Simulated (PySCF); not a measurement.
Positional isomers: quinoline fluoro+boryl. All species are isolated molecules in the gas phase. One relaxed conformer stands for each flexible species; it need not be the lowest. Strings in code marks are SMILES.

Method: PBE-D3(BJ)/def2-TZVP // B3LYP-D3(BJ)/def2-SVP (PySCF). All candidates: neutral, multiplicity 1. Excitations are Tamm–Dancoff values on a coarser integration grid. The basis has no diffuse functions, so Rydberg states are missing or too high.

```
Quantity                                       Result
-------------------------------------------  --------
T1 excitation (TDA)                           2.58 eV
brightest of the four lowest singlets (TDA)   3.55 eV
HOMO                                         -6.14 eV
```

**Question.** Which member has these values?
A) `Bc1c(F)ccc2cccnc12`
B) `Bc1cc(F)cc2ncccc12`
C) `Bc1cc(F)nc2ccccc12`
D) `Bc1c(F)ccc2ncccc12`

**Answer.** B, `Bc1cc(F)cc2ncccc12`. The others give `Bc1c(F)ccc2ncccc12`: 2.63 eV, 3.82 eV, -6.12 eV; `Bc1c(F)ccc2cccnc12`: 2.61 eV, 3.97 eV, -5.91 eV; `Bc1cc(F)nc2ccccc12`: 2.35 eV, 3.42 eV, -6.25 eV
